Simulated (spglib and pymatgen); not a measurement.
Space group Pm-3m (No. 221); a = 5.0733 Å, b = 5.0733 Å, c = 5.0733 Å, α = 90.00°, β = 90.00°, γ = 90.00°

```json
[
 {"atom": "La", "site": "3c", "symmetry": "4/mm.m", "x": "0.0000", "y": "0.5000", "z": "0.5000"},
 {"atom": "Pb", "site": "1a", "symmetry": "m-3m", "x": "0.0000", "y": "0.0000", "z": "0.0000"}
]
```

Q: Which lines does a powder of this crystal give with Cu Kα radiation (λ = 1.54184 Å)?

A: Simulated powder pattern, Cu Kα, λ = 1.54184 Å (kinematic, ideal powder, no thermal factors, no anomalous dispersion; the 30 strongest lines at most, above 1 %, up to 2θ = 90°):

```csv
2θ (°),I/Imax (%),hkl
17.48,3.5,(100)
24.82,3.3,(110)
30.52,100,(111)
35.39,51,(200)
39.73,2.1,(210)
43.70,1.7,(211)
50.91,36,(220)
54.24,1.2,(221)+(300)
60.53,43,(311)
63.52,12,(222)
74.86,5.8,(400)
82.96,18,(331)
85.62,17,(420)
```

Coordinates from mp-867883 of the Materials Project (computed, not measured). (spglib and pymatgen; tolerance 0.01 Å.)
